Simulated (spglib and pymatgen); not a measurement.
**Be3Ru in I4/mmm**

Space group I4/mmm (No. 139); a = 3.1651 Å, b = 3.1651 Å, c = 7.4973 Å, α = 90.00°, β = 90.00°, γ = 90.00°

```json
[
 {"atom": "Be", "site": "4d", "symmetry": "-4m2", "x": "0.0000", "y": "0.5000", "z": "0.2500"},
 {"atom": "Be", "site": "2b", "symmetry": "4/mmm", "x": "0.0000", "y": "0.0000", "z": "0.5000"},
 {"atom": "Ru", "site": "2a", "symmetry": "4/mmm", "x": "0.0000", "y": "0.0000", "z": "0.0000"}
]
```

In the conventional cell, repeated periodically, the Ru atom at (0.0000, 0.0000, 0.0000) of the first cell is replaced by Sc; no atom relaxes.

Task: What space group results, and how do the sites split?

Result: Tetragonal, point group 4/mmm (order 16, from 16), Pearson symbol tP8. Sites in one of the equivalent settings:

Space group P4/mmm (No. 123); a = b = 3.165 Å, c = 7.497 Å, α = β = γ = 90.00°

```tsv
atom	site	symmetry	x	y	z
Be	4i	2mm.	0.0000	0.5000	0.2500
Be	1c	4/mmm	0.5000	0.5000	0.0000
Sc	1a	4/mmm	0.0000	0.0000	0.0000
Be	1b	4/mmm	0.0000	0.0000	0.5000
Ru	1d	4/mmm	0.5000	0.5000	0.5000
```

The structure is the DFT-relaxed one (GGA, GGA+U or r2SCAN) of Materials Project entry mp-865562. Worked out with spglib and pymatgen to 0.01 Å.
